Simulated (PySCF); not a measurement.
Gas-phase reaction: HOBr + H₂O = HBr + H₂O₂

Energies from PySCF, thermal terms from the rigid-rotor harmonic-oscillator model, ideal gas at 1 bar. † marks an energy on the PBE0/def2-TZVP geometry and frequencies; other levels use their own. CCSD(T) freezes the core. 6-31G* has spherical d functions here. All species are closed-shell singlets. B3LYP is the form with VWN-RPA correlation. Br: all electrons, no relativistic terms. CCSD(T) isn't extrapolated to the basis-set limit.

```json
[
 {"level": "B3LYP/6-31G*", "ΔH°(298 K), kJ": "91"},
 {"level": "B3LYP/def2-TZVP†", "ΔH°(298 K), kJ": "121"},
 {"level": "BLYP/def2-TZVP†", "ΔH°(298 K), kJ": "…"},
 {"level": "CCSD(T)/def2-SVP†", "ΔH°(298 K), kJ": "93"},
 {"level": "HF/def2-TZVP†", "ΔH°(298 K), kJ": "122"},
 {"level": "PBE/def2-TZVP†", "ΔH°(298 K), kJ": "…"},
 {"level": "PBE0/def2-TZVP", "ΔH°(298 K), kJ": "…"},
 {"level": "LDA/def2-TZVP†", "ΔH°(298 K), kJ": "…"}
]
```

### Question
Fill in the missing entries.

### Answer

- BLYP/def2-TZVP†, ΔH°(298 K), kJ: 119
- PBE/def2-TZVP†, ΔH°(298 K), kJ: 117
- PBE0/def2-TZVP, ΔH°(298 K), kJ: 119
- LDA/def2-TZVP†, ΔH°(298 K), kJ: 116
